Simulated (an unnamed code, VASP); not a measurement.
# Cross-check of GaP between VASP and the unnamed code, part 2 of 2

One calculation is typed for both programs; each brings its own data sets and cutoff. How far apart do they land?

VASP 6.6.1 and the unnamed code.

So far. Step 3 (VASP: band structure, PBE): The run ends at a pressure of 2.87 GPa.

### Step 4. Side by side

Known differences besides the PAW data sets themselves: the cutoff is 420 eV in the unnamed code and 430 eV in VASP; VASP leaves aspherical gradient terms in its spheres out (LASPH is not set), the unnamed code keeps them. Total energies have different zeros and are not compared.

Compared:

```csv
quantity,unnamed code,VASP,difference
gap over the path points (eV),1.573,1.570,+0.002
```

Levels at points of the path, from each program's valence-band top (eV; 3 filled, then empty):

```csv
k (reciprocal lattice),unnamed code,VASP
0.000 0.000 0.000,0.00 0.00 0.00 1.82 3.85 3.85,0.00 0.00 0.00 1.81 3.85 3.85
0.182 0.000 0.182,-2.52 -1.14 -1.14 2.64 3.87 5.62,-2.52 -1.14 -1.14 2.64 3.87 5.62
0.364 0.000 0.364,-5.51 -2.38 -2.38 1.64 2.60 8.71,-5.51 -2.38 -2.38 1.64 2.60 8.71
0.409 0.000 0.409,-6.13 -2.56 -2.56 1.57 2.23 9.51,-6.13 -2.56 -2.56 1.57 2.23 9.51
0.500 0.000 0.500,-6.78 -2.70 -2.70 1.63 1.80 10.56,-6.78 -2.69 -2.69 1.62 1.80 10.56
0.500 0.091 0.591,-6.72 -2.99 -2.95 2.26 2.43 9.22,-6.72 -2.99 -2.95 2.25 2.43 9.23
0.500 0.182 0.682,-6.61 -3.45 -3.33 3.73 3.90 7.19,-6.61 -3.45 -3.33 3.73 3.91 7.19
0.500 0.250 0.750,-6.57 -3.59 -3.44 4.69 4.85 6.08,-6.57 -3.59 -3.44 4.69 4.85 6.07
0.455 0.295 0.750,-6.57 -3.77 -3.04 3.64 4.87 6.58,-6.56 -3.77 -3.04 3.64 4.87 6.58
0.409 0.341 0.750,-6.57 -3.92 -2.46 2.49 4.80 7.60,-6.57 -3.92 -2.46 2.49 4.80 7.60
```

Among the levels compared (up to four filled and three empty ones at each point), filled levels agree within 2 meV and empty ones within 6 meV.

### Step 5. VASP: single point, PBE

A single point gives forces, pressure and levels at one fixed geometry, so differences don't come from the geometry; what else differs is listed under the comparison.

Contents of INCAR:

```
SYSTEM = GaP
PREC = Accurate
ENCUT = 430
EDIFF = 1E-08
NELM = 100
ISMEAR = 0
SIGMA = 0.01
LREAL = .FALSE.
ALGO = Normal
GGA = PE
NBANDS = 15
LORBIT = 11
LWAVE = .TRUE.
LCHARG = .FALSE.
KPAR = 8
```

Contents of POSCAR:

```
GaP
1.0
    0.0000000000      2.7252500000      2.7252500000
    2.7252500000      0.0000000000      2.7252500000
    2.7252500000      2.7252500000      0.0000000000
Ga P
1 1
Direct
    0.0000000000      0.0000000000      0.0000000000
    0.2500000000      0.2500000000      0.2500000000
```

Contents of KPOINTS:

```
Automatic mesh
0
Gamma
6 6 6
0 0 0
```

PAW data sets: Ga_d_GW and P_GW (PBE family, release 64).

On the command line:

```bash
$ mpirun -np 8 vasp_std
```

Numbers of over 12 decimals in the logs are rounded to 6 here.

What it wrote:

```text
[banner, memory and clock lines left out]
running    8 mpi-ranks, on    1 nodes
[...]
[... a notice as in an earlier step ...]

 LDA part: xc-table for (Slater+PW92), standard interpolation
 POSCAR, INCAR and KPOINTS ok, starting setup
[...]
entering main loop
       N       E                     dE             d eps       ncg     rms          rms(c)
DAV:   1     0.119105920475E+03    0.11911E+03   -0.93907E+03   504   0.134E+03
DAV:   2     0.854297588745E+00   -0.11825E+03   -0.11326E+03   529   0.339E+02
DAV:   3    -0.899851466746E+01   -0.98528E+01   -0.97679E+01   691   0.118E+02
DAV:   4    -0.936168862427E+01   -0.36317E+00   -0.36307E+00   699   0.232E+01
[...]
DAV:  11    -0.908161874955E+01   -0.11681E-04   -0.21014E-05   760   0.481E-02    0.301E-03
DAV:  12    -0.908161938939E+01   -0.63984E-06   -0.13615E-06   600   0.946E-03    0.387E-04
DAV:  13    -0.908161938167E+01    0.77175E-08   -0.34830E-08   688   0.139E-03
   1 F= -.90816194E+01 E0= -.90816194E+01  d E =-.129102E-35
 writing wavefunctions
```

From OUTCAR (step 5):

```text
  Total        0.6270759      0.6270759      0.6270759      0.0000000      0.0000000      0.0000000
  in kB       24.8188481     24.8188481     24.8188481      0.0000000      0.0000000      0.0000000
  external PRESSURE =      24.8188481 kB  Pullay stress =       0.0000000 kB

  FREE ENERGIE OF THE ION-ELECTRON SYSTEM (eV)
  ---------------------------------------------------
  free  energy   TOTEN  =        -9.0816193817 eV

  energy  without entropy=       -9.0816193817  energy(sigma->0) =       -9.08161938

[... 2 parts as in an earlier step ...]

[... 2 further parts left out ...]
[key lines of the parts left out:]
E-fermi :   4.4506
```

The run ends at a pressure of 2.48 GPa.

### Step 6. The unnamed code: single point, PBE

The same cell, functional, mesh and smearing now go to the unnamed code, which takes its cutoff from its data sets.

Contents of input.yaml:

```yaml
crystal:
  lattice:
    - [0.0, 2.72525, 2.72525]
    - [2.72525, 0.0, 2.72525]
    - [2.72525, 2.72525, 0.0]
  atoms:
    - { symbol: Ga, position: [0.0, 0.0, 0.0] }
    - { symbol: P, position: [0.25, 0.25, 0.25] }
hamiltonian:
  xc: pbe
  pseudopotentials: { kind: paw }
kpoints:
  mp_grid: { grid: [6, 6, 6] }
scf:
  occupations: { method: gaussian, width: 0.01 }
  n_extra_bands: 4
output:
  forces: true
  stress: true
  eigenvalues: true
```

On the command line:

```bash
$ dft run input.yaml --threads 2 --pin off --max-ram 4608MiB --backend cpu --events-out ev --progress --plain --runs-dir out
```

What it wrote:

```text
[...]
Crystal: 2 atoms, lattice volume = 40.481 Å³
Basis set: ecut = 420 eV, 749 PW (Γ), exchange–correlation on 54×54×54 points (8 copies of the dense FFT grid, shifted against one another)
Bands: 13, of which v1, the nominal top of the filled ones, is band 9 counted from 1 (8 counted from 0)
Symmetry: 24 space group operations
[...]
k-points: 16 of 216 (time reversal used)
[...]
--- Band table (eV; the first three rows and the last of 16) ---
  k-point 0: bands = [... 5 lower, -5.4013, 7.0923, 7.0923, 7.0923, 8.9192, 10.9731, 10.9731, 10.9731]
  k-point 1: bands = [... 5 lower, -5.0450, 4.7047, 6.7210, 6.7210, 9.5048, 11.5213, 11.5213, 12.1169]
  k-point 2: bands = [... 5 lower, -4.0976, 1.8834, 6.1848, 6.1848, 8.9896, 11.8980, 11.8980, 14.6886]
  k-point 15: bands = [... 5 lower, -2.3653, 0.4835, 3.7157, 3.8281, 10.5677, 10.7368, 14.6373, 14.6610]
[key lines of the parts left out:]
SCF converged after 7 iterations
Free energy (F): -4539.534185 eV
Fermi energy:    7.917752 eV
P = ⅓ Tr σ = 2.5318 GPa (25.318 kbar)
```

Elapsed: 1.1 s, on 2 threads of Arm Neoverse N1, shared host; peak memory 0.28 GiB; 2 s of CPU time.

The run ends at a pressure of 2.53 GPa.

### Step 7. Comparison

Compared:

```csv
quantity,unnamed code,VASP,difference
gap on the k mesh (eV),1.651,1.647,+0.004
```

### Step 8. Further runs

An all-electron run, which needs no data sets, serves as referee.

```csv
run,difference in gap on the k mesh (eV)
as above,0.0040
The unnamed code's all-electron LAPW method,0.0057
```

The further unnamed-code run took 7 s on 2 threads of Arm Neoverse N1, shared host.

### Step 9. What came out

```json
{"difference in gap over the path points (band structure, PBE)": "0.0024 eV", "difference in gap on the k mesh (single point, PBE)": "0.0040 eV"}
```

In words: The difference in gap on the k mesh is 0.0040 eV (single point, PBE), within the 0.08 eV picked in this series as the mark of a large difference. For single point, PBE: no further run halves the difference in gap on the k mesh; only the unnamed code's side was varied. The all-electron run, which needs no data set, lies 0.0057 eV from VASP and 0.0016 eV from the unnamed code's PAW result, so it sides with the unnamed code. Differences of this kind measure data sets and numerical settings, not the functional's error against experiment.

[Lines on the potential files, build, host, timing and source positions are cut from VASP's logs without a mark.]

[Logs are printed without paths, hosts, clocks, repeated set-up lines and the standing remarks that a program may print on its own settings, such as how far it seeks lower states.]

[Hosts, paths, dates, database ids (printed as entryN), source tags and the programs' standing remarks are cut or masked in the printed files.]
